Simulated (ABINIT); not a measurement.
**ABINIT on Rb2ZnF4 (P1, 7 atoms in the cell)**

No slip was planted in this input, yet its SCF did not converge at the first settings. Method: DFT, LDA (PW92), plane waves, PAW (JTH v2.0 LDA PAW).

The input file:

```
# Rb2ZnF4, JTH v2.0 LDA PAW
pp_dirpath "./"
pseudos "Rb.LDA_PW-JTH.xml, Zn.LDA_PW-JTH.xml, F.LDA_PW-JTH.xml"
acell 3*1.0 Angstrom
rprim
        -2.0614050000    2.0614050000    6.8412700000
         2.0614050000   -2.0614050000    6.8412700000
         2.0614050000    2.0614050000   -6.8412700000
natom 7
ntypat 3
znucl 37 30 9
typat 1 1 2 3 3 3 3
xred
         0.3435190000    0.3605250000    0.9981820000
         0.6432930000    0.6462530000    0.9933930000
         0.9980150000    0.9951950000    0.9970180000
         0.1542910000    0.1486470000    0.0065210000
         0.8526550000    0.8469940000    0.9967740000
         0.5061710000    0.9999910000    0.5036130000
         0.0020550000    0.5023960000    0.5044980000
ecut 816 eV
pawecutdg 1633 eV
pawxcdev 0
occopt 1
nband 32
kptopt 1
ngkpt 3 3 4
nshiftk 1
shiftk 0 0 0
nstep 60
tolvrs 1.0e-11
diemac 4
prtwf 0
prtden 0
```

Output (repeated stretches shortened):

```
--- !BeginCycle
solver: {iscf: 17, nstep: 60, nline: 4, wfoptalg: 10, }
tolerances: {tolvrs: 1.00E-11, }
...

     iter   Etot(hartree)      deltaE(h)  residm     nres2
 ETOT  1  -208.11224193137    -2.081E+02 7.725E+00 2.150E+02
 ETOT  2  -211.76662414797    -3.654E+00 8.160E-01 8.908E+02
 ETOT  3  -211.43346479090     3.332E-01 1.715E-01 3.018E+02
 ETOT  4  -211.35738378742     7.608E-02 1.615E-01 4.687E+01
 ETOT  5  -211.34970204447     7.682E-03 5.804E-02 4.211E+01
   [... 51 lines left out ...]
 ETOT 57  -211.32418063034    -1.128E-11 1.918E-11 6.380E-09
 ETOT 58  -211.32418063034    -2.274E-12 3.652E-12 9.181E-10
 ETOT 59  -211.32418063035    -1.847E-12 7.742E-12 1.133E-10
 ETOT 60  -211.32418063034     1.904E-12 1.348E-12 1.697E-10

 Cartesian components of stress tensor (hartree/bohr^3)
  sigma(1 1)=  1.39216592E-04  sigma(3 2)=  3.76150649E-06
  sigma(2 2)=  1.39465955E-04  sigma(3 1)= -3.73983448E-08
  sigma(3 3)=  1.63443016E-04  sigma(2 1)=  8.53423639E-07
 scprqt:  WARNING -
  nstep=   60 was not enough SCF cycles to converge;
  density residual=  1.697E-10 exceeds tolvrs=  1.000E-11

 ----iterations are completed or convergence reached----

 reduced coordinates (array xred) for    7 atoms
       0.343519000000      0.360525000000      0.998182000000
       0.643293000000      0.646253000000      0.993393000000
       0.998015000000      0.995195000000      0.997018000000
   [... lines left out ...]
 length scales=  1.889726132886  1.889726132886  1.889726132886 bohr
              =  1.000000000000  1.000000000000  1.000000000000 angstroms
 Fermi (or HOMO) energy (hartree) =  -0.03278   Average Vxc (hartree)=  -0.35865
 Eigenvalues (hartree) for nkpt=  19  k points:
 prteigrs : prtvol=0 or 1, do not print more k-points.

--- !EnergyTerms
kinetic             :  6.18037649923996E+01
hartree             :  7.37244959079396E+01
xc                  : -2.76546604343930E+01
Ewald energy        : -1.26925518629830E+02
psp_core            :  9.54203448873937E+00
local_psp           : -2.13056217773331E+02
total_energy        : -2.11324182772440E+02
total_energy_eV     : -5.75042345632168E+03
...

-Cartesian components of stress tensor (GPa)         [Pressure= -4.3359E+00 GPa]
- sigma(1 1)=  4.09589285E+00  sigma(3 2)=  1.10667323E-01
- sigma(2 2)=  4.10322938E+00  sigma(3 1)= -1.10029711E-03
- sigma(3 3)=  4.80865873E+00  sigma(2 1)=  2.51085861E-02

 Calculation completed.
```

Which changes of the SCF settings fix it?

Several could match; the one computed here: Convergence came with: wfoptalg: default → 114; paral_kgb: default → 1.

| change | ending | iterations | energy (eV/atom) | net moment (μB/atom) |
|---|---|---|---|---|
| wfoptalg: default → 114; paral_kgb: default → 1 | converged | 15 | -821.4891 | – |
| iscf: default → 14 | not converged | 60 | – | – |

The starting cell comes from a database of computed structures (which also holds hypothetical and non-ambient phases and stackings), without a prior relaxation at this level. Its atoms were displaced at random from the sites of space group no. 139.
